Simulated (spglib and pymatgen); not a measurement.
**ErSi$_{2}$: a form to analyse**

Space group I4₁/amd, origin choice 1 (No. 141); a = b = 3.8752 Å, c = 14.9239 Å, α = β = γ = 90.00°

```
atom  site  symmetry       x       y       z
----  ----  --------  ------  ------  ------
Er      4a      -4m2  0.0000  0.0000  0.0000
Si      8e      2mm.  0.0000  0.0000  0.4190
```

**Question.** List the strongest reflections for Co Kα radiation (λ = 1.79026 Å).

**Answer.** Simulated powder pattern, Co Kα, λ = 1.79026 Å (kinematic, ideal powder, no thermal factors, no anomalous dispersion; the 30 strongest lines at most, above 1 %, up to 2θ = 90°):

| 2θ (°) | d (Å) | I/Imax (%) | hkl |
|---|---|---|---|
| 27.61 | 3.751 | 45 | (101) |
| 27.76 | 3.731 | 33 | (004) |
| 34.05 | 3.057 | 56 | (103) |
| 40.73 | 2.572 | 100 | (112) |
| 44.49 | 2.365 | 46 | (105) |
| 55.03 | 1.938 | 27 | (200) |
| 57.27 | 1.868 | 23 | (107) |
| 57.35 | 1.865 | 4.5 | (008) |
| 58.16 | 1.842 | 12 | (116) |
| 62.66 | 1.721 | 11 | (211) |
| 62.74 | 1.720 | 16 | (204) |
| 66.32 | 1.637 | 18 | (213) |
| 71.91 | 1.525 | 7.9 | (109) |
| 73.35 | 1.499 | 22 | (215) |
| 81.59 | 1.370 | 9.3 | (220) |
| 83.46 | 1.345 | 17 | (217) |
| 83.53 | 1.344 | 6.5 | (208) |
| 86.15 | 1.311 | 12 | (1 1 10) |
| 88.14 | 1.287 | 2.3 | (301) |
| 88.21 | 1.286 | 6.6 | (224) |
| 88.70 | 1.281 | 2.5 | (1 0 11) |

Structure: Materials Project mp-1077267, relaxed with DFT. Worked out with spglib and pymatgen to 0.01 Å.
